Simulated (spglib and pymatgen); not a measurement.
**Tm3Sb4Au3 in I-43d**

Space group I-43d (No. 220); a = 9.8096 Å, b = 9.8096 Å, c = 9.8096 Å, α = 90.00°, β = 90.00°, γ = 90.00°

```json
[
 {"atom": "Tm", "site": "12b", "symmetry": "-4..", "x": "0.1250", "y": "0.5000", "z": "0.2500"},
 {"atom": "Sb", "site": "16c", "symmetry": ".3.", "x": "0.1614", "y": "0.1614", "z": "0.1614"},
 {"atom": "Au", "site": "12a", "symmetry": "-4..", "x": "0.0000", "y": "0.2500", "z": "0.3750"}
]
```

Q: Expand the sites to the full conventional cell.

A: 40 atoms, in fractional coordinates:

```tsv
atom	x	y	z
Tm	0.0000	0.2500	0.8750
Tm	0.0000	0.7500	0.6250
Tm	0.1250	0.5000	0.2500
Tm	0.2500	0.1250	0.5000
Tm	0.2500	0.8750	0.0000
Tm	0.3750	0.5000	0.7500
Tm	0.5000	0.2500	0.1250
Tm	0.5000	0.7500	0.3750
Tm	0.6250	0.0000	0.7500
Tm	0.7500	0.3750	0.5000
Tm	0.7500	0.6250	0.0000
Tm	0.8750	0.0000	0.2500
Sb	0.0886	0.4114	0.5886
Sb	0.0886	0.5886	0.9114
Sb	0.1614	0.1614	0.1614
Sb	0.1614	0.8386	0.3386
Sb	0.3386	0.1614	0.8386
Sb	0.3386	0.8386	0.6614
Sb	0.4114	0.4114	0.4114
Sb	0.4114	0.5886	0.0886
Sb	0.5886	0.0886	0.4114
Sb	0.5886	0.9114	0.0886
Sb	0.6614	0.3386	0.8386
Sb	0.6614	0.6614	0.6614
Sb	0.8386	0.3386	0.1614
Sb	0.8386	0.6614	0.3386
Sb	0.9114	0.0886	0.5886
Sb	0.9114	0.9114	0.9114
Au	0.0000	0.2500	0.3750
Au	0.0000	0.7500	0.1250
Au	0.1250	0.0000	0.7500
Au	0.2500	0.3750	0.0000
Au	0.2500	0.6250	0.5000
Au	0.3750	0.0000	0.2500
Au	0.5000	0.2500	0.6250
Au	0.5000	0.7500	0.8750
Au	0.6250	0.5000	0.2500
Au	0.7500	0.1250	0.0000
Au	0.7500	0.8750	0.5000
Au	0.8750	0.5000	0.7500
```

Structure: Materials Project mp-1188981, relaxed with DFT. Analysis: spglib and pymatgen, 0.01 Å.
